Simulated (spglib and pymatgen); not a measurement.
```cif
data_Ga20Tb12
_chemical_formula_sum 'Tb12 Ga20'
_space_group_name_H-M_alt 'Pnma'
_space_group_IT_number 62
_space_group_name_Hall '-P 2ac 2n'
_cell_length_a 11.45029
_cell_length_b 9.64233
_cell_length_c 6.11528
_cell_angle_alpha 90.000
_cell_angle_beta 90.000
_cell_angle_gamma 90.000
loop_
_atom_site_label
_atom_site_type_symbol
_atom_site_symmetry_multiplicity
_atom_site_Wyckoff_symbol
_atom_site_fract_x
_atom_site_fract_y
_atom_site_fract_z
_atom_site_occupancy
Tb1 Tb 4 c 0.42270 0.25000 0.34888 1
Tb2 Tb 8 d 0.14874 0.01006 0.38849 1
Ga1 Ga 8 d 0.08957 0.05426 0.87178 1
Ga2 Ga 4 c 0.24632 0.25000 0.67773 1
Ga3 Ga 4 c 0.00396 0.75000 0.36915 1
Ga4 Ga 4 c 0.19676 0.25000 0.09402 1
```

Problem. Compute the powder pattern for Cu Kα radiation (λ = 1.54184 Å).

Solution. Simulated powder pattern, Cu Kα, λ = 1.54184 Å (kinematic, ideal powder, no thermal factors, no anomalous dispersion; the 30 strongest lines at most, above 1 %, up to 2θ = 90°):

```csv
2θ (°),d (Å),I/Imax (%),hkl
24.77,3.595,31,(121)
28.26,3.158,56,(221)
30.25,2.954,46,(102)
31.25,2.863,17,(400)
31.68,2.825,33,(112)
31.93,2.803,34,(230)
32.63,2.744,21,(410)
33.33,2.688,86,(321)
34.60,2.593,50,(401)
35.64,2.519,100,(122)
35.87,2.504,16,(411)
36.50,2.461,69,(420)
37.30,2.411,87,(040)
37.70,2.386,82,(302)
39.51,2.281,15,(331)
41.52,2.175,69,(132)
42.28,2.138,21,(430)
44.92,2.018,13,(431)
48.76,1.868,14,(142)
51.21,1.784,17,(223)+(531)
51.79,1.765,20,(441)
53.48,1.713,27,(522)
54.08,1.696,33,(342)
58.40,1.580,21,(701)
60.56,1.529,21,(004)
61.86,1.500,18,(261)+(352)
71.37,1.322,18,(741)
72.83,1.299,13,(424)
73.33,1.291,16,(044)
76.27,1.248,13,(172)
```

Structure: Materials Project mp-1197290, relaxed with DFT. (spglib and pymatgen; tolerance 0.01 Å.)
